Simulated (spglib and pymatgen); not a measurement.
```
CELL_PARAMETERS angstrom
      7.08649     0.00000     0.00000
     -0.32230     7.55769     0.00000
     -3.26241    -3.30493    10.40067
ATOMIC_POSITIONS crystal
  Pr 0.64660 0.12760 0.73040
  Pr 0.35340 0.87240 0.26960
  Pr 0.39470 0.64560 0.76860
  Pr 0.60530 0.35440 0.23140
  Mo 0.73170 0.81750 0.13390
  Mo 0.26830 0.18250 0.86610
  Mo 0.77620 0.59380 0.63090
  Mo 0.22380 0.40620 0.36910
  Br 0.25720 0.96610 0.51940
  Br 0.74280 0.03390 0.48060
  Br 0.19280 0.71140 0.98020
  Br 0.80720 0.28860 0.01980
  O  0.67390 0.73140 0.96420
  O  0.32610 0.26860 0.03580
  O  0.99360 0.86720 0.20650
  O  0.00640 0.13280 0.79350
  O  0.62190 0.66050 0.19990
  O  0.37810 0.33950 0.80010
  O  0.39430 0.98130 0.82240
  O  0.60570 0.01870 0.17760
  O  0.03860 0.63850 0.67680
  O  0.96140 0.36150 0.32320
  O  0.69680 0.43140 0.70260
  O  0.30320 0.56860 0.29740
  O  0.68210 0.51260 0.45970
  O  0.31790 0.48740 0.54030
  O  0.66310 0.79600 0.69690
  O  0.33690 0.20400 0.30310
```

Question: Give it as an XYZ file.

Answer: 
```xyz
28
Lattice="7.0865 0.0000 0.0000 -0.3223 7.5577 0.0000 -3.2624 -3.3049 10.4007" Properties=species:S:1:pos:R:3 pbc="T T T"
Pr     2.1581    -1.4496     7.5967
Pr     1.3436     5.7023     2.8040
Pr     0.0815     2.3391     7.9940
Pr     3.4203     1.9137     2.4067
Mo     4.4849     5.7359     1.3926
Mo    -0.9831    -1.4831     9.0080
Mo     3.2509     2.4027     6.5618
Mo     0.2509     1.8501     3.8389
Br    -0.1832     5.5849     5.4021
Br     3.6850    -1.3321     4.9986
Br    -2.0608     2.1370    10.1947
Br     5.5626     2.1157     0.2059
O      1.3942     2.3411    10.0283
O      2.1075     1.9117     0.3723
O      6.0880     5.8716     2.1477
O     -2.5862    -1.6188     8.2529
O      3.5421     4.3312     2.0791
O     -0.0403    -0.0784     8.3216
O     -0.2051     4.6984     8.5535
O      3.7069    -0.4456     1.8472
O     -2.1402     2.5888     7.0392
O      5.6420     1.6640     3.3615
O      2.5067     0.9383     7.3075
O      0.9951     3.3144     3.0932
O      3.1688     2.3548     4.7812
O      0.3330     1.8980     5.6195
O      2.1689     3.7127     7.2482
O      1.3329     0.5400     3.1524
```

Coordinates from mp-1192793 of the Materials Project (computed, not measured). Analysis: spglib and pymatgen, 0.01 Å.
